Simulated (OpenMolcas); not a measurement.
An OpenMolcas run on [Cu2(μ-Br)2(NH3)4]2+, a planar model complex in vacuum (2 bridging Br, bridge angle 106°, metal-metal distance 3.98 Å, Cu–Br 2.50 Å; typed geometry, not optimised). The input up to the step in question (lines that open with * are notes):

```
&GATEWAY
Coord
20
Angstrom
Cu    -1.992600     0.000000     0.000000
Cu     1.992600     0.000000     0.000000
Br     0.000000     1.501530     0.000000
Br     0.000000    -1.501530     0.000000
N     -3.428020     1.435430     0.000000
H     -3.709840     1.717240     0.938910
H     -3.134870     2.292210    -0.469460
H     -4.284810     1.142270    -0.469450
N     -3.428020    -1.435430     0.000000
H     -3.709840    -1.717240     0.938910
H     -4.284800    -1.142280    -0.469460
H     -3.134870    -2.292210    -0.469450
N      3.428020     1.435430     0.000000
H      3.709840     1.717240     0.938910
H      4.284800     1.142280    -0.469460
H      3.134870     2.292210    -0.469450
N      3.428020    -1.435430     0.000000
H      3.709840    -1.717240     0.938910
H      3.134870    -2.292210    -0.469460
H      4.284810    -1.142270    -0.469450
Basis = Cu.ANO-RCC-VDZP, Br.ANO-RCC-VDZ, N.ANO-RCC-VDZP, H.ANO-RCC-VDZ
Group = NoSym
NoMove
RICD
&SEWARD
* start.h5: active orbitals start as Cu1 3d, Cu2 3d, inactive ones as the lowest guess orbitals orthogonal to them
&RASSCF
FileOrb = start.h5
Spin = 3
NActEl = 18 0 0
Inactive = 74
RAS2 = 10
CIRoot = 25 25 1
Iter = 200 100
OrbListing = nothing
PrWf = 0.1
>> COPY $Project.JobIph JOBCAS2
* open.h5: natural orbitals of that run's lowest root; the 2 singly occupied ones are active
&RASSCF
FileOrb = open.h5
Spin = 3
NActEl = 2 0 0
Inactive = 82
RAS2 = 2
CIRoot = 1 1 1
Iter = 200 100
OrbListing = nothing
PrWf = 0.1
Thrs = 1.0e-9 1.0e-5 1.0e-5
>> COPY $Project.JobIph JOBCAS3
>> COPY JOBCAS3 $Project.JobIph
&CASPT2
IPEA = 0.0
Imaginary = 0.1
Frozen = 32
MaxIter = 60
PrWf = 0.3
Output = brief
Convergence = 1.0e-8
>> COPY $Project.JobMix JOBPT4
>> COPY JOBCAS3 $Project.JobIph
&CASPT2
IPEA = 0.25
Imaginary = 0.1
Frozen = 32
MaxIter = 60
PrWf = 0.3
Output = brief
Convergence = 1.0e-8
>> COPY $Project.JobMix JOBPT5
>> COPY JOBCAS3 $Project.JobIph
&MCPDFT
Func = T:PBE
&RASSCF
FileOrb = cas3.h5
Spin = 1
NActEl = 2 0 0
Inactive = 82
RAS2 = 2
CIRoot = 1 1 1
Iter = 200 100
OrbListing = nothing
PrWf = 0.1
Thrs = 1.0e-9 1.0e-5 1.0e-5
>> COPY $Project.JobIph JOBCAS7
>> COPY JOBCAS7 $Project.JobIph
&CASPT2
IPEA = 0.0
Imaginary = 0.1
Frozen = 32
MaxIter = 60
PrWf = 0.3
Output = brief
Convergence = 1.0e-8
>> COPY $Project.JobMix JOBPT8
>> COPY JOBCAS7 $Project.JobIph
&CASPT2
IPEA = 0.25
Imaginary = 0.1
Frozen = 32
MaxIter = 60
PrWf = 0.3
Output = brief
Convergence = 1.0e-8
>> COPY $Project.JobMix JOBPT9
>> COPY JOBCAS7 $Project.JobIph
&MCPDFT
Func = T:PBE
&SCF
Charge = 2
UHF
Spin = 3
KSDFT = PBE
PrOrb = 0
Iter = 150
FileOrb = cas3.h5
```

The trimmed output of the last SCF step:

```
--- Start Module: scf ---

                                                &SCF

   Input section:
      --------------

      Cartesian coordinates in angstrom:
      -----------------------------------------------------
      No.  Label        X            Y            Z
      -----------------------------------------------------
       1   CU1       -1.99260000   0.00000000   0.00000000
       2   CU2        1.99260000   0.00000000   0.00000000
       3   BR3        0.00000000   1.50153000   0.00000000
       4   BR4        0.00000000  -1.50153000   0.00000000
       5   N5        -3.42802000   1.43543000   0.00000000
       6   H6        -3.70984000   1.71724000   0.93891000
       7   H7        -3.13487000   2.29221000  -0.46946000
       8   H8        -4.28481000   1.14227000  -0.46945000
       9   N9        -3.42802000  -1.43543000   0.00000000
      10   H10       -3.70984000  -1.71724000   0.93891000
      11   H11       -4.28480000  -1.14228000  -0.46946000
      12   H12       -3.13487000  -2.29221000  -0.46945000
      13   N13        3.42802000   1.43543000   0.00000000
      14   H14        3.70984000   1.71724000   0.93891000
      15   H15        4.28480000   1.14228000  -0.46946000
      16   H16        3.13487000   2.29221000  -0.46945000
      17   N17        3.42802000  -1.43543000   0.00000000
      18   H18        3.70984000  -1.71724000   0.93891000
      19   H19        3.13487000  -2.29221000  -0.46946000
      20   H20        4.28481000  -1.14227000  -0.46945000
      -----------------------------------------------------
      Nuclear repulsion energy = 2058.97241342

   Orbital specifications:
      -----------------------

      Symmetry species               1
                                     a
      Frozen orbitals                0
      Start temperature = 0.500
      End temperature   = 0.010
      Temperature Factor= 0.460
      Deleted orbitals               0
      Total number of orbitals     192
      Number of basis functions    192

      Molecular charge                           2.000

      The same grid will be used for all iterations.

      DFT functional specifications
      -----------------------------
      Using Libxc version: 6.2.2
      Please cite the following reference:
      S. Lehtola, C. Steigemann, M. J.T. Oliveira, and M. A.L. Marques.,  SoftwareX 7, 1–5 (2018) doi:10.1016/j.softx.2017.11.002

      * Perdew, Burke & Ernzerhof
        - J. P. Perdew, K. Burke, and M. Ernzerhof.,  Phys. Rev. Lett. 77, 3865 (1996) doi:10.1103/PhysRevLett.77.3865
        - J. P. Perdew, K. Burke, and M. Ernzerhof.,  Phys. Rev. Lett. 78, 1396 (1997) doi:10.1103/PhysRevLett.78.1396
      * Perdew, Burke & Ernzerhof
        - J. P. Perdew, K. Burke, and M. Ernzerhof.,  Phys. Rev. Lett. 77, 3865 (1996) doi:10.1103/PhysRevLett.77.3865
        - J. P. Perdew, K. Burke, and M. Ernzerhof.,  Phys. Rev. Lett. 78, 1396 (1997) doi:10.1103/PhysRevLett.78.1396

Convergence information
                               UHF PBE        iterations: Energy and convergence statistics

Iter     Tot. PBE        One-elec.       Two-elec.     Energy      Max Dij or  Max Fij      DNorm      TNorm      AccCon
         Energy          Energy          Energy        Change      Delta Norm

 The total and one-electron energies are shifted by a value of      8000. a.u.

   1  -728.470968463 -8338.799583783  5551.356201903   0.00E+00    3.67E-01*   3.90E-01*    3.48E+01   8.21E+02   None
   2  -720.320200534 -8863.340965223  6084.048351272   8.15E+00*   2.21E-01*   6.15E-01*    2.76E+01   8.59E+02   EDIIS
   3  -730.574237728 -8357.543347307  5567.996696162  -1.03E+01*   2.81E-01*   3.05E-01*    1.58E+01   8.21E+02   EDIIS
   4  -742.215692706 -8615.199683109  5814.011576986  -1.16E+01*   4.62E-01*   2.12E-01*    9.16E+00   8.41E+02   EDIIS
   5  -743.222442291 -8544.472774408  5742.277918699  -1.01E+00*   2.64E-01*   1.27E-01*    5.71E+00   8.34E+02   EDIIS
   6  -745.589365180 -8605.929700370  5801.367921773  -2.37E+00*   4.40E-01*   1.32E-01*    4.12E+00   8.40E+02   EDIIS
   7  -745.431877786 -8554.314628175  5749.910336972   1.57E-01*   3.56E-01*   7.44E-02*    4.40E+00   8.36E+02   EDIIS
   8  -745.756123241 -8548.270543359  5743.542006701  -3.24E-01*   2.52E-01*   6.25E-02*    2.50E+00   8.35E+02   EDIIS
   9  -746.343002109 -8592.574264977  5787.258849450  -5.87E-01*   5.55E-01*   5.49E-02*    1.93E+00   8.38E+02   EDIIS
  10  -746.347648647 -8571.907564119  5766.587502054  -4.65E-03*   6.33E-01*   4.22E-02*    1.61E+00   8.37E+02   EDIIS

       Fermi aufbau procedure completed!
      nOcc(alpha)=   84
      nOcc(beta) =   82

  11  -746.308101945 -8565.068546277  5759.788030915   3.95E-02*   1.92E-01*   2.06E-02*    1.34E+00   8.36E+02   EDIIS
  12  -746.434405285 -8578.808781277  5773.401962575  -1.26E-01*   3.83E-01*   2.44E-02*    3.89E-01   8.37E+02   EDIIS
  13  -746.411595070 -8584.592526998  5779.208518511   2.28E-02*   3.02E-01*   9.37E-03*    7.25E-01   8.38E+02   EDIIS
  14  -746.435027998 -8579.609824371  5774.202382956  -2.34E-02*   8.10E-02*   5.67E-03*    4.87E-01   8.37E+02   EDIIS
  15  -746.438447459 -8579.589023928  5774.178163052  -3.42E-03*   2.17E-02*   1.62E-03*    1.53E-01   8.37E+02   c2DIIS
  16  -746.438414339 -8579.020788040  5773.609960283   3.31E-05*   6.72E-02*   3.43E-03*    5.41E-02   8.37E+02   QNRc2DIIS
  17  -746.437437334 -8580.813424640  5775.403573888   9.77E-04*   6.89E-02*   1.26E-02*    1.09E-01   8.37E+02   QNRc2DIIS
  18  -746.438355247 -8579.173007845  5773.762239181  -9.18E-04*   3.35E-02*   4.76E-03*    1.06E-01   8.37E+02   QNRc2DIIS
  19  -746.438534811 -8579.382366080  5773.971417852  -1.80E-04*   1.84E-03*   1.17E-04     5.05E-02   8.37E+02   QNRc2DIIS
  20  -746.438534941 -8579.404938774  5773.993990416  -1.30E-07*   5.63E-04    8.31E-05     2.87E-03   8.37E+02   QNRc2DIIS
  21  -746.438535014 -8579.388597909  5773.977649477  -7.30E-08*   1.49E-04    6.33E-06     9.13E-04   8.37E+02   QNRc2DIIS
  22  -746.438535013 -8579.390348552  5773.979400122   1.52E-09*   1.29E-04    2.12E-05     2.69E-04   8.37E+02   QNRc2DIIS
  23  -746.438535015 -8579.391019290  5773.980070858  -2.23E-09*   4.40E-05    4.78E-06     2.14E-04   8.37E+02   QNRc2DIIS
  24  -746.438535015 -8579.389970793  5773.979022360  -4.62E-10    6.52E-06    7.11E-07     8.70E-05   8.37E+02   QNRc2DIIS

       Convergence after  24 Iterations

 *                                             SCF/KS-DFT Program, Final results                                             *
 *                                                       Final Results                                                       *

::    Total KS-DFT energy                           -8746.4385350154
      One-electron energy                          -16579.3899707928
      Two-electron energy                            5773.9790223602
      Nuclear repulsion energy                       2058.9724134172
      Kinetic energy (interpolated)                  9296.1137587944
      Virial theorem                                    0.9408704284
      Total spin, S(S+1)                                2.0017570333
      Total spin, S                                     1.0005855635
      Max non-diagonal density matrix element           0.0000028761
      Max non-diagonal Fock matrix element              0.0000004450

      No orbitals printed

      No orbitals printed

   Molecular charges:
      ------------------

      Mulliken charges per centre
      ---------------------------

                            CU1                     CU2                     BR3                     BR4                     N5                      H6
                     alpha        beta       alpha        beta       alpha        beta       alpha        beta       alpha        beta       alpha        beta
      Total       14.5598     14.0985     14.5598     14.0985     17.7093     17.3363     17.7093     17.3363      3.8577      3.7735      0.3351      0.3360
      Total             28.6583                 28.6583                 35.0457                 35.0457                  7.6312                  0.6712

      Charge            0.3417                  0.3417                 -0.0457                 -0.0457                 -0.6312                  0.3288

                            H7                      H8                      N9                      H10                     H11                     H12
                     alpha        beta       alpha        beta       alpha        beta       alpha        beta       alpha        beta       alpha        beta
      Total        0.3332      0.3331      0.3394      0.3400      3.8577      3.7735      0.3351      0.3360      0.3394      0.3400      0.3332      0.3331
      Total              0.6663                  0.6794                  7.6312                  0.6712                  0.6794                  0.6663

      Charge            0.3337                  0.3206                 -0.6312                  0.3288                  0.3206                  0.3337

                            N13                     H14                     H15                     H16                     N17                     H18
                     alpha        beta       alpha        beta       alpha        beta       alpha        beta       alpha        beta       alpha        beta
      Total        3.8577      3.7735      0.3351      0.3360      0.3394      0.3400      0.3332      0.3331      3.8577      3.7735      0.3351      0.3360
      Total              7.6312                  0.6712                  0.6794                  0.6663                  7.6312                  0.6712

      Charge           -0.6312                  0.3288                  0.3206                  0.3337                 -0.6312                  0.3288

                            H19                     H20
                     alpha        beta       alpha        beta
      Total        0.3332      0.3331      0.3394      0.3400
      Total              0.6663                  0.6794

      Charge            0.3337                  0.3206

      Total electronic charge=  166.000000

      Total            charge=    2.000000

   Molecular properties:
      ---------------------

      Charge (e):
                      =    2.0000
      Dipole Moment (debye):
      Origin of the operator (angstrom)=   -0.0000    0.0000    0.0000
                   X=  2.7203E-06               Y= -1.5507E-10               Z=  4.8817E-02           Total=  4.8817E-02
      Center of Charge (angstrom)
                     X=    0.00000028               Y=   -0.00000000               Z=    0.00508166

--- Stop Module: scf /rc=_RC_ALL_IS_WELL_ ---
```
